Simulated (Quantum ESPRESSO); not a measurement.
# Hf3CoO8 (HfO224 Co2 d3p31): parallel and opposed starts, part 2 of 2

Wanted: the moments of Hf3CoO8 (HfO224 Co2 d3p31) and the energy of each order that was tried.

Quantum ESPRESSO 7.5; PBE; plane waves with GBRV 1.5 PBE potentials, no spin-orbit coupling.

So far, absolute magnetization (μB): step 2 (start 1: ferro ++) 9.94.

### Step 3. Run 2, typed as antiferro +−

Contents of pw.in:

```
&CONTROL
  calculation = 'scf'
  prefix = 'pwscf'
  outdir = './tmp'
  pseudo_dir = './pseudo'
  disk_io = 'nowf'
/
&SYSTEM
  ibrav = 0
  celldm(1) = 8
  nat = 24
  ntyp = 4
  ecutwfc = 40
  ecutrho = 280
  nbnd = 128
  occupations = 'smearing'
  smearing = 'fd'
  degauss = 0.00367493
  nspin = 2
  starting_magnetization(1) = 0.1765
  starting_magnetization(2) = 0
  starting_magnetization(3) = 0
  starting_magnetization(4) = -0.1765
/
&ELECTRONS
  conv_thr = 4.8d-08
  electron_maxstep = 150
  mixing_beta = 0.3
/
ATOMIC_SPECIES
Co1    58.9332 co_pbe_v1.2.uspp.F.UPF
Hf    178.4900 hf_pbe_v1.uspp.F.UPF
O      15.9990 o_pbe_v1.2.uspp.F.UPF
Co2    58.9332 co_pbe_v1.2.uspp.F.UPF
CELL_PARAMETERS alat
   2.4174321449275    0.0000000000000    0.0000000000000
   0.0000000000000    1.2224165868673    0.0000000000000
  -0.2002908908703    0.0000000000000    1.2339035233316
ATOMIC_POSITIONS crystal
Co1     0.1377500000    0.0397000000    0.2080000000
Hf      0.3622500000    0.5397000000    0.2920000000
Hf      0.3622500000    0.9603000000    0.7920000000
Hf      0.1377500000    0.4603000000    0.7080000000
O       0.0369500000    0.3318000000    0.3466000000
O       0.4630500000    0.8318000000    0.1534000000
O       0.4630500000    0.6682000000    0.6534000000
O       0.0369500000    0.1682000000    0.8466000000
O       0.2244500000    0.7582000000    0.4800000000
O       0.2755500000    0.2582000000    0.0200000000
O       0.2755500000    0.2418000000    0.5200000000
O       0.2244500000    0.7418000000    0.9800000000
Hf      0.6377500000    0.0397000000    0.2080000000
Hf      0.8622500000    0.5397000000    0.2920000000
Co2     0.8622500000    0.9603000000    0.7920000000
Hf      0.6377500000    0.4603000000    0.7080000000
O       0.5369500000    0.3318000000    0.3466000000
O       0.9630500000    0.8318000000    0.1534000000
O       0.9630500000    0.6682000000    0.6534000000
O       0.5369500000    0.1682000000    0.8466000000
O       0.7244500000    0.7582000000    0.4800000000
O       0.7755500000    0.2582000000    0.0200000000
O       0.7755500000    0.2418000000    0.5200000000
O       0.7244500000    0.7418000000    0.9800000000
K_POINTS automatic
3 5 5 0 0 0
```

Run with:

```console
$ OMP_NUM_THREADS=1 mpirun -n 4 pw.x -nk 4 -in pw.in > pw.out
```

The log of the run:

```text
[banner, memory and clock lines left out]
Program PWSCF v.7.5 starts

     bravais-lattice index     =            0
     lattice parameter (alat)  =       8.0000  a.u.
     unit-cell volume          =    1866.9156 (a.u.)^3
     number of atoms/cell      =           24
     number of atomic types    =            4
     number of electrons       =       202.00
     number of Kohn-Sham states=          128
     kinetic-energy cutoff     =      40.0000  Ry
     charge density cutoff     =     280.0000  Ry
     scf convergence threshold =      4.8E-08
     mixing beta               =       0.3000
     number of iterations used =            8  plain     mixing
     Exchange-correlation= SLA  PW   PBE  PBE
                           (   1   4   3   4   0   0   0)

     celldm(1)=   8.000000  celldm(2)=   0.000000  celldm(3)=   0.000000
     celldm(4)=   0.000000  celldm(5)=   0.000000  celldm(6)=   0.000000

     crystal axes: (cart. coord. in units of alat)
               a(1) = (   2.417432   0.000000   0.000000 )
               a(2) = (   0.000000   1.222417   0.000000 )
               a(3) = (  -0.200291   0.000000   1.233904 )

     reciprocal axes: (cart. coord. in units 2 pi/alat)
               b(1) = (  0.413662 -0.000000  0.067147 )
               b(2) = (  0.000000  0.818052 -0.000000 )
               b(3) = (  0.000000  0.000000  0.810436 )

     PseudoPot. # 1 for Co read from file:
     co_pbe_v1.2.uspp.F.UPF
     Pseudo is Ultrasoft + core correction, Zval = 17.0

     PseudoPot. # 2 for Hf read from file:
     hf_pbe_v1.uspp.F.UPF
     Pseudo is Ultrasoft + core correction, Zval = 12.0

     PseudoPot. # 3 for O  read from file:
     o_pbe_v1.2.uspp.F.UPF
     Pseudo is Ultrasoft + core correction, Zval =  6.0

     PseudoPot. # 4 for Co read from file:
     co_pbe_v1.2.uspp.F.UPF
     Pseudo is Ultrasoft + core correction, Zval = 17.0

     atomic species   valence    mass     pseudopotential
     Co1              17.00    58.93320     Co( 1.00)
     Hf               12.00   178.49000     Hf( 1.00)
     O                 6.00    15.99900     O ( 1.00)
     Co2              17.00    58.93320     Co( 1.00)

     Starting magnetic structure
     atomic species   magnetization
     Co1             0.176
     Hf              0.000
     O               0.000
     Co2            -0.176

     No symmetry found

   Cartesian axes

     site n.     atom                  positions (alat units)
         1        Co1    tau(   1) = (   0.2913408   0.0485299   0.2566519  )
         2        Hf     tau(   2) = (   0.8172299   0.6597382   0.3602998  )
         3        Hf     tau(   3) = (   0.7170844   1.1738866   0.9772516  )
         4        Hf     tau(   4) = (   0.1911953   0.5626784   0.8736037  )
         5        O      tau(   5) = (   0.0199033   0.4055978   0.4276710  )
         6        O      tau(   6) = (   1.0886673   1.0168061   0.1892808  )
         7        O      tau(   7) = (   0.9885219   0.8168188   0.8062326  )
         8        O      tau(   8) = (  -0.0802422   0.2056105   1.0446227  )
         9        O      tau(   9) = (   0.4464530   0.9268363   0.5922737  )
        10        O      tau(  10) = (   0.6621176   0.3156280   0.0246781  )
        11        O      tau(  11) = (   0.5619722   0.2955803   0.6416298  )
        12        O      tau(  12) = (   0.3463076   0.9067886   1.2092255  )
        13        Hf     tau(  13) = (   1.5000568   0.0485299   0.2566519  )
        14        Hf     tau(  14) = (   2.0259459   0.6597382   0.3602998  )
        15        Co2    tau(  15) = (   1.9258005   1.1738866   0.9772516  )
        16        Hf     tau(  16) = (   1.3999114   0.5626784   0.8736037  )
        17        O      tau(  17) = (   1.2286194   0.4055978   0.4276710  )
        18        O      tau(  18) = (   2.2973834   1.0168061   0.1892808  )
        19        O      tau(  19) = (   2.1972380   0.8168188   0.8062326  )
        20        O      tau(  20) = (   1.1284739   0.2056105   1.0446227  )
        21        O      tau(  21) = (   1.6551691   0.9268363   0.5922737  )
        22        O      tau(  22) = (   1.8708337   0.3156280   0.0246781  )
        23        O      tau(  23) = (   1.7706882   0.2955803   0.6416298  )
        24        O      tau(  24) = (   1.5550236   0.9067886   1.2092255  )

     number of k points=    38  Fermi-Dirac smearing, width (Ry)=  0.0037
                       cart. coord. in units 2pi/alat
        k(    1) = (   0.0000000   0.0000000   0.0000000), wk =   0.0133333
        k(    2) = (   0.0000000   0.0000000   0.1620872), wk =   0.0266667
        k(    3) = (   0.0000000   0.0000000   0.3241745), wk =   0.0266667
        k(    4) = (   0.0000000   0.1636103   0.0000000), wk =   0.0266667
        k(    5) = (   0.0000000   0.1636103   0.1620872), wk =   0.0266667
        [... 33 further k-points ...]

     Dense  grid:   147633 G-vectors     FFT dimensions: ( 108,  54,  54)

     Smooth grid:    63819 G-vectors     FFT dimensions: (  80,  40,  45)

     Check: negative core charge=   -0.000008
     Generating pointlists ...
     new r_m :   0.1980 (alat units)  1.5841 (a.u.) for type    1
     new r_m :   0.1980 (alat units)  1.5841 (a.u.) for type    2
     new r_m :   0.1980 (alat units)  1.5841 (a.u.) for type    3
     new r_m :   0.1980 (alat units)  1.5841 (a.u.) for type    4

     Initial potential from superposition of free atoms

     starting charge     187.9999, renormalised to     202.0000

     negative rho (up, down):  3.466E-01 3.466E-01
     Starting wfcs are  168 randomized atomic wfcs

     Self-consistent Calculation

     iteration #  1     ecut=    40.00 Ry     beta= 0.30
     Davidson diagonalization with overlap
     ethr =  1.00E-02,  avg # of iterations =  3.1

     negative rho (up, down):  3.378E-01 3.378E-01

     total energy              =   -2026.31953155 Ry
     estimated scf accuracy    <     134.80364233 Ry

     total magnetization       =     0.00 Bohr mag/cell
     absolute magnetization    =     0.23 Bohr mag/cell

     iteration #  2     ecut=    40.00 Ry     beta= 0.30
     Davidson diagonalization with overlap
     ethr =  1.00E-02,  avg # of iterations =  4.0

     negative rho (up, down):  3.364E-01 3.364E-01

     total energy              =   -2036.21198602 Ry
     estimated scf accuracy    <     404.17850981 Ry

     total magnetization       =     0.00 Bohr mag/cell
     absolute magnetization    =     0.65 Bohr mag/cell

     [... further iterations left out ...]

     iteration # 28     ecut=    40.00 Ry     beta= 0.30
     Davidson diagonalization with overlap
     ethr =  1.38E-10,  avg # of iterations =  1.4

     negative rho (up, down):  3.453E-01 3.453E-01

     total energy              =   -2069.94239210 Ry
     estimated scf accuracy    <       0.00000012 Ry

     total magnetization       =     0.00 Bohr mag/cell
     absolute magnetization    =     8.71 Bohr mag/cell

     iteration # 29     ecut=    40.00 Ry     beta= 0.30
     Davidson diagonalization with overlap
     ethr =  5.82E-11,  avg # of iterations =  1.5

     negative rho (up, down):  3.453E-01 3.453E-01

     Magnetic moment per site  (integrated on atomic sphere of radius R)
     atom   1 (R=0.198)  charge= 14.1727  magn=  2.9373
     atom   2 (R=0.198)  charge=  7.4078  magn= -0.0005
     atom   3 (R=0.198)  charge=  7.4090  magn=  0.0009
     atom   4 (R=0.198)  charge=  7.4133  magn= -0.0030
     atom   5 (R=0.198)  charge=  5.5477  magn=  0.2902
     atom   6 (R=0.198)  charge=  5.6776  magn= -0.0017
     atom   7 (R=0.198)  charge=  5.6759  magn=  0.0138
     atom   8 (R=0.198)  charge=  5.4759  magn= -0.0695
     atom   9 (R=0.198)  charge=  5.5741  magn=  0.1629
     atom  10 (R=0.198)  charge=  5.5824  magn=  0.1700
     atom  11 (R=0.198)  charge=  5.5965  magn=  0.1686
     atom  12 (R=0.198)  charge=  5.5953  magn=  0.1101
     atom  13 (R=0.198)  charge=  7.4090  magn= -0.0009
     atom  14 (R=0.198)  charge=  7.4133  magn=  0.0030
     atom  15 (R=0.198)  charge= 14.1729  magn= -2.9371
     atom  16 (R=0.198)  charge=  7.4078  magn=  0.0005
     atom  17 (R=0.198)  charge=  5.6759  magn= -0.0138
     atom  18 (R=0.198)  charge=  5.4759  magn=  0.0700
     atom  19 (R=0.198)  charge=  5.5477  magn= -0.2900
     atom  20 (R=0.198)  charge=  5.6776  magn=  0.0017
     atom  21 (R=0.198)  charge=  5.5965  magn= -0.1686
     atom  22 (R=0.198)  charge=  5.5953  magn= -0.1101
     atom  23 (R=0.198)  charge=  5.5741  magn= -0.1629
     atom  24 (R=0.198)  charge=  5.5824  magn= -0.1701

     End of self-consistent calculation

     [... lines left out ...]
     the Fermi energy is     9.7343 ev

!    total energy              =   -2069.94239209 Ry
     estimated scf accuracy    <       0.00000005 Ry
     smearing contrib. (-TS)   =      -0.00297269 Ry
     internal energy E=F+TS    =   -2069.93941940 Ry

     The total energy is F=E-TS. E is the sum of the following terms:
     one-electron contribution =    -720.76973580 Ry
     hartree contribution      =     467.95547026 Ry
     xc contribution           =    -636.92041500 Ry
     ewald contribution        =   -1180.20473886 Ry

     total magnetization       =     0.00 Bohr mag/cell
     absolute magnetization    =     8.71 Bohr mag/cell

     convergence has been achieved in  29 iterations
```

The job ended after 52 min (4 MPI ranks of Intel Xeon at 2.50GHz (Skylake/Cascade Lake), shared host; peak memory 2.9 GiB).

Spin moment in the atom's sphere by atom:

| atom | spin moment in the atom's sphere (μB) |
| --- | --- |
| Co1 | 2.94 |
| Hf2 | 0.00 |
| Hf3 | 0.00 |
| Hf4 | 0.00 |
| O5 | 0.29 |
| O6 | 0.00 |
| O7 | 0.01 |
| O8 | -0.07 |
| O9 | 0.16 |
| O10 | 0.17 |
| O11 | 0.17 |
| O12 | 0.11 |
| Hf13 | 0.00 |
| Hf14 | 0.00 |
| Co15 | -2.94 |
| Hf16 | 0.00 |
| O17 | -0.01 |
| O18 | 0.07 |
| O19 | -0.29 |
| O20 | 0.00 |
| O21 | -0.17 |
| O22 | -0.11 |
| O23 | -0.16 |
| O24 | -0.17 |

Read from the output:

* smearing term TS: 0.04045 eV
* magnetization: 0 μB
* absolute magnetization: 8.711 μB
* final state: antiferromagnetic

### Step 4. The states side by side

An order is kept where moments of 0.15 μB or more survive with the typed signs; meshes match where a doubled cell samples the same k points as the first cell.

Orders:

| start | final state | typed order kept | energy over the lowest (meV a seeded atom) | largest site moment (μB) | net moment (μB a cell of the first run) | mesh matched | CPU time (s) |
| --- | --- | --- | --- | --- | --- | --- | --- |
| ferro ++ | ferromagnetic | yes | 1.704 | 2.96 | 9.786 | yes | 12852 |
| antiferro +- | antiferromagnetic | yes | 0 | 2.937 | 5.82e-4 | yes | 12349 |

### Step 5. Outcome

| Property | Result |
| --- | --- |
| lowest state found | antiferromagnetic (from antiferro +-) |
| largest site moment | 2.94 μB |
| next state with moments | ferromagnetic, 1.70 meV a seeded atom higher |

What this shows: The two lowest states lie so close that the mesh, the smearing, the functional or spin–orbit coupling could swap them. The smearing terms TS of the orders run from 20 to 27 meV a seeded atom, so the differences would change at a smaller width: an order with a larger TS is lowered more by the smearing. This is the lowest of 2 collinear or spinless starts, no proof of the ground state. No Hubbard term acts here. In such compounds local and semilocal functionals without one often delocalise the d electrons, and can shrink or lose moments and miss the size, sign and order of the couplings. The smearing term is large for its width, so states at the Fermi level are partly filled: at this level the cell is a metal or has a gap of a few widths at most.

[Logs and program files are shortened in this print: banners, set-up blocks, solver, clock and traceback lines can be left out without a mark of their own.]

[Logs are printed without paths, hosts, clocks, repeated set-up lines and the standing remarks that a program may print on its own settings, such as how far it seeks lower states.]

[Hosts, paths, dates, database ids (printed as entryN), source tags and the programs' standing remarks are cut or masked in the printed files.]

[Where a cell is said to come from a database of computed structures, the database is the Materials Project.]
